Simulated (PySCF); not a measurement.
Vertical excitations of a molecule C₃H₇BO₂ from TDA-M06-2X/def2-SVPD in PySCF, as energy in eV (oscillator strength): 5.36 (0.005), 5.71 (0.008), 6.40 (0.000), 7.44 (0.034), 7.74 (0.007), 7.96 (0.009), 8.24 (0.123), 8.55 (0.004), 8.57 (0.028), 8.76 (0.059). Lowest triplet (TDA): 4.84 eV. The structure is a stationary point at B3LYP-D3(BJ)/def2-SVP. One conformer was computed; it need not be the lowest.

**Question.** Which structure fits?
A) C=COB(C)O
B) OB1CC(O)C1
C) CB(C)C(=O)O
D) OB1CC[C@@H]1O

**Answer.** C, CB(C)C(=O)O
